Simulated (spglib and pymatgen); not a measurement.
Mg3V2O8 structure problem

This cell was written in a non-standard basis with a shifted origin.

```xyz
26
Lattice="-2.6279 4.7256 -3.5650 2.6415 -5.3891 -2.4345 -2.0952 -13.9065 1.5332" Properties=species:S:1:pos:R:3 pbc="T T T"
Mg    -2.5679   -10.9572    -0.4583
Mg    -0.0853    -6.7584    -0.9170
Mg    -0.0785    -7.0901    -3.9167
Mg    -0.0058   -11.5523    -1.9049
Mg     1.0418    -4.5991    -2.6714
Mg    -2.5611   -11.2889    -3.4580
O     -0.8221    -5.2572     0.4335
O     -2.2772    -3.1212    -2.8424
O     -2.0270    -7.5347    -0.9571
O     -0.7558    -5.5583    -2.5694
O     -1.8311   -12.4584    -1.8088
O      0.4144    -3.2312    -1.1844
O     -0.9662    -0.8831    -4.4836
O     -0.6263   -10.1809    -0.4182
O     -0.6189   -10.5392    -3.6580
O     -3.0040    -9.8688    -2.0978
O      0.4218    -3.5895    -4.4242
O     -2.0207    -7.8399    -3.7167
O      0.6950    -8.0048    -2.2956
O     -1.8974   -12.1573     1.1942
O     -0.9724    -0.5779    -1.7240
O     -0.7067   -15.0998    -1.5141
V     -0.4809    -3.5050     0.2405
V     -2.3922    -4.8243    -2.6543
V     -0.0771    -0.3041    -3.1490
V     -2.8890    -8.1657    -2.2859
```

Question: Determine the space group and list the independent atoms.

Answer: Orthorhombic, point group mmm, Pearson symbol oS52; the primitive cell holds 26 atoms. Sites, in one of the equivalent choices of origin:

Space group Cmce (No. 64); a = 6.0360 Å, b = 11.4609 Å, c = 8.2933 Å, α = 90.00°, β = 90.00°, γ = 90.00°

| atom | site | symmetry | x | y | z |
|---|---|---|---|---|---|
| Mg | 4b | 2/m.. | 0.5000 | 0.5000 | 0.5000 |
| Mg | 8e | .2. | 0.2500 | 0.1362 | 0.2500 |
| V | 8f | m.. | 0.0000 | 0.3797 | 0.3802 |
| O | 16g | 1 | 0.2700 | 0.3823 | 0.0005 |
| O | 8f | m.. | 0.0000 | 0.0026 | 0.2540 |
| O | 8f | m.. | 0.0000 | 0.2516 | 0.2729 |

Structure: Materials Project mp-19034, relaxed with DFT. Analysis: spglib and pymatgen, 0.01 Å.
